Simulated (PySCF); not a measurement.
Gas-phase reaction: 2 GeO2 + 4 F = Ge2O2 + 2 F2O

Energies from PySCF (xtb for GFN2), thermal terms from the rigid-rotor harmonic-oscillator model, ideal gas at 1 bar. † marks an energy on the PBE0/def2-TZVP geometry and frequencies; other levels use their own. Open shells (unrestricted): F (multiplicity 2, electronic degeneracy 6); the rest are closed-shell singlets. GFN2 has no spin-polarisation term. Spin-orbit splitting is ignored; it lowers the true energy and changes the entropy of F. Ge: all electrons, no relativistic terms. GeO2, Ge2O2: computed as isolated molecules; such fragments, hydroxides, amides, oligomers or adducts are transient or little studied in the gas. The harmonic model lacks anharmonicity and excited electronic states, which grow with temperature; levels with a mode under 35 cm⁻¹ are left out.

ΔH° and ΔS° at 298 K: BLYP/def2-TZVP† -456 kJ, -341 J/K; GFN2-xTB -419 kJ, -336 J/K; HF/def2-TZVP† 139 kJ, -341 J/K; PBE0/def2-QZVP† -399 kJ, -341 J/K.

Problem. With the heat capacities included, give log10 K (1 bar) at 1200, 1400, 1600, 1800, 2500 K from BLYP/def2-TZVP†, GFN2-xTB, HF/def2-TZVP†, PBE0/def2-QZVP†.

Solution. 
| T (K) | BLYP/def2-TZVP† | GFN2-xTB | HF/def2-TZVP† | PBE0/def2-QZVP† |
|---|---|---|---|---|
| 1200 | 1.4 | 0.2 | -24.5 | -1.1 |
| 1400 | -1.6 | -2.5 | -23.8 | -3.7 |
| 1600 | -3.8 | -4.5 | -23.2 | -5.6 |
| 1800 | -5.5 | -6.1 | -22.8 | -7.1 |
| 2500 | -9.4 | -9.6 | -21.8 | -10.6 |
